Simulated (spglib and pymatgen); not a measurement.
GdAs₂Au: a form to analyse

The cell below is in an arbitrary setting: basis, origin, orientation and order of atoms are not standard.

```
CELL_PARAMETERS angstrom
      2.86482     2.85788     0.00000
      5.72963     0.00000    20.50422
      0.00000    -5.71575     0.00000
ATOMIC_POSITIONS crystal
  As 0.72684 0.48637 0.71212
  As 0.34556 0.17701 0.49542
  As 0.49070 0.83169 0.33102
  As 0.58170 0.33169 0.87652
  As 0.49070 0.33169 0.33102
  As 0.58170 0.83169 0.87652
  As 0.72684 0.98637 0.18606
  As 0.34556 0.67701 0.02148
  Au 0.03620 0.58169 0.11967
  Au 0.03620 0.58169 0.61967
  Au 0.03620 0.08169 0.58787
  Au 0.03620 0.08169 0.08787
  Gd 0.80174 0.94892 0.72375
  Gd 0.80174 0.44892 0.24933
  Gd 0.27066 0.21446 0.95821
  Gd 0.27066 0.71446 0.48379
```

### Question
What is the symmetry of this crystal? Give space group, standard cell and sites.

### Answer
Orthorhombic, point group mmm, Pearson symbol oS32; the primitive cell holds 16 atoms. Sites, in one of the equivalent choices of origin:

Space group Cmce (No. 64); a = 5.7296 Å, b = 5.7157 Å, c = 20.5042 Å, α = β = γ = 90.00°

| atom | site | symmetry | x | y | z |
|---|---|---|---|---|---|
| Gd | 8f | m.. | 0.0000 | 0.2628 | 0.3828 |
| As | 8f | m.. | 0.0000 | 0.2630 | 0.1547 |
| As | 8d | 2.. | 0.2728 | 0.0000 | 0.0000 |
| Au | 8e | .2. | 0.2500 | 0.0159 | 0.2500 |

Coordinates from mp-1189241 of the Materials Project (computed, not measured). Worked out with spglib and pymatgen to 0.01 Å.
